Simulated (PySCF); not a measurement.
Gas-phase reaction: Sn(OH)2 + 2 SnO + 2 F ⇌ SnH2F2 + 2 SnO2

Method: PySCF energies plus ideal-gas RRHO corrections (1 bar). † marks an energy on the PBE0/def2-TZVP geometry and frequencies; other levels use their own. MP2 freezes the core. Open shells (unrestricted): F (multiplicity 2); the rest are closed-shell singlets. Spin-orbit splitting is ignored; it lowers the true energy and changes the entropy of F. B3LYP is the form with VWN-RPA correlation. Sn: scalar-relativistic def2 core potential, no spin-orbit coupling. Sn(OH)2, SnH2F2, SnO2: computed as isolated molecules; such fragments, hydroxides, amides, oligomers or adducts are transient or little studied in the gas. MP2 isn't extrapolated to the basis-set limit.

PBE0/def2-SVP† gives ΔH°(298 K) = -147 kJ.

Question: What do PBE/def2-SVP, MP2/def2-TZVPP†, B3LYP/def2-TZVP† give?

Answer: PBE/def2-SVP: -255 kJ; MP2/def2-TZVPP†: -262 kJ; B3LYP/def2-TZVP†: -203 kJ. For scale, ΔH°(298 K) is -147 kJ at this level, -214 kJ at ωB97M-V/def2-TZVP†, and runs from -432 to 105 kJ over the 18 levels computed.
